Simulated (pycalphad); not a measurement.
All values are pycalphad results on the COST 507 light-alloy database (1999) (1 atm), not direct measurements. The database dates from 1999; later assessments differ in places, in temperatures and in the compounds included. Phase fractions are per mole of atoms. Diffusion is slow at the low end, where real alloys seldom reach equilibrium.

**Question.** Give the equilibrium state of Ti-14.34Fe (wt.%) at 1317 °C.

**Answer.** BCC_A2, fraction 0.570, with 10.5 Fe wt.%; LIQUID, fraction 0.430, with 19.4 Fe wt.%.

**Question.** Give the equilibrium state of Ti-14.34Fe (wt.%) at 237 °C.

**Answer.** HCP_A3, fraction 0.749, with <0.01 Fe wt.%; FETI, fraction 0.251, with 53.8 Fe wt.%.

Database names, with the compositions (at.%) that they take in these runs: FETI: Ti 50 Fe 50. BCC_A2 is bcc; HCP_A3 is hcp.
